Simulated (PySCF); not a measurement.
A run for PySCF: R-B3LYP/LANL2DZ on F2H4Sb2 (a complex).

```python
from pyscf import gto, scf, dft, mp
from pyscf.data.elements import chemcore

mol = gto.M(
    atom='''
    F     1.00386528   -0.02922006    0.91280718
    Sb   -0.70696686   -0.00928003   -0.04773142
    H    -1.14835051   -1.59500467    0.44086700
    H     0.03980739   -0.65677668   -1.46812291
    F    -1.00280435    0.12670857    2.83313002
    Sb    0.67352405   -0.23789412    3.78548168
    H     0.79355297   -1.85517422    3.22148188
    H    -0.19363967   -0.78974056    5.17758655
    ''',
    basis='lanl2dz',
    ecp={'Sb': 'lanl2dz'},
    charge=0, spin=0, verbose=3, max_memory=1800)
mf = dft.RKS(mol, xc='b3lyp')
mf.conv_tol = 1e-8
mf.max_cycle = 100
mf.kernel()
if not mf.converged:
    mf = mf.newton().run(mf.mo_coeff, mf.mo_occ)
```

Problem. Predict the final total energy.

Solution. -212.9200 hartree.
